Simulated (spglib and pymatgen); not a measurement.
# LaGa$_{6}$Pd in P4/mmm

Space group P4/mmm (No. 123); a = b = 4.376 Å, c = 7.927 Å, α = β = γ = 90.00°

```tsv
atom	site	symmetry	x	y	z
La	1a	4/mmm	0.0000	0.0000	0.0000
Ga	4i	2mm.	0.0000	0.5000	0.3295
Ga	2h	4mm	0.5000	0.5000	0.1523
Pd	1b	4/mmm	0.0000	0.0000	0.5000
```

In a 2×2×2 supercell of the conventional cell, repeated periodically, the Pd atom at (0.0000, 0.0000, 0.5000) of the first cell is removed; no atom relaxes.

**Question.** Which space group has the crystal after this change?

**Answer.** Tetragonal, point group 4/mmm (order 16, from 16), Pearson symbol tP63. Sites in one of the equivalent settings:

Space group P4/mmm (No. 123); a = b = 8.7518 Å, c = 15.8535 Å, α = β = γ = 90.00°

```csv
atom,site,symmetry,x,y,z
La,2g,4mm,0.0000,0.0000,0.2500
La,4i,2mm.,0.0000,0.5000,0.2500
La,2h,4mm,0.5000,0.5000,0.2500
Ga,8s,.m.,0.0000,0.2500,0.0853
Ga,8s,.m.,0.0000,0.2500,0.4147
Ga,8t,.m.,0.2500,0.5000,0.0853
Ga,8t,.m.,0.2500,0.5000,0.4147
Ga,8r,..m,0.2500,0.2500,0.1739
Ga,8r,..m,0.2500,0.2500,0.3261
Pd,1b,4/mmm,0.0000,0.0000,0.5000
Pd,2f,mmm.,0.0000,0.5000,0.0000
Pd,2e,mmm.,0.0000,0.5000,0.5000
Pd,1c,4/mmm,0.5000,0.5000,0.0000
Pd,1d,4/mmm,0.5000,0.5000,0.5000
```

The structure is the DFT-relaxed one (GGA, GGA+U or r2SCAN) of Materials Project entry mp-30919. (spglib and pymatgen; tolerance 0.01 Å.)
